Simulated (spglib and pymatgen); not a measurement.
## GdScSi in I4/mmm

Space group I4/mmm (No. 139); a = b = 4.228 Å, c = 15.584 Å, α = β = γ = 90.00°

| atom | site | symmetry | x | y | z |
|---|---|---|---|---|---|
| Gd | 4e | 4mm | 0.0000 | 0.0000 | 0.3218 |
| Sc | 4c | mmm. | 0.0000 | 0.5000 | 0.0000 |
| Si | 4e | 4mm | 0.0000 | 0.0000 | 0.1245 |

In the conventional cell, repeated periodically, the Sc atom at (0.0000, 0.5000, 0.0000) of the first cell is replaced by Y; no atom relaxes.

Q: Which space group has the crystal after this change?

A: Orthorhombic, point group mmm (order 8, from 16), Pearson symbol oP12. Sites in one of the equivalent settings:

Space group Pmmm (No. 47); a = 4.2279 Å, b = 4.2279 Å, c = 15.5836 Å, α = 90.00°, β = 90.00°, γ = 90.00°

| atom | site | symmetry | x | y | z |
|---|---|---|---|---|---|
| Gd | 2t | mm2 | 0.5000 | 0.5000 | 0.1782 |
| Gd | 2q | mm2 | 0.0000 | 0.0000 | 0.3218 |
| Sc | 1b | mmm | 0.5000 | 0.0000 | 0.0000 |
| Y | 1e | mmm | 0.0000 | 0.5000 | 0.0000 |
| Si | 2t | mm2 | 0.5000 | 0.5000 | 0.3755 |
| Si | 2q | mm2 | 0.0000 | 0.0000 | 0.1245 |
| Sc | 1g | mmm | 0.0000 | 0.5000 | 0.5000 |
| Sc | 1d | mmm | 0.5000 | 0.0000 | 0.5000 |

The structure is the DFT-relaxed one (GGA, GGA+U or r2SCAN) of Materials Project entry mp-22480. (spglib and pymatgen; tolerance 0.01 Å.)
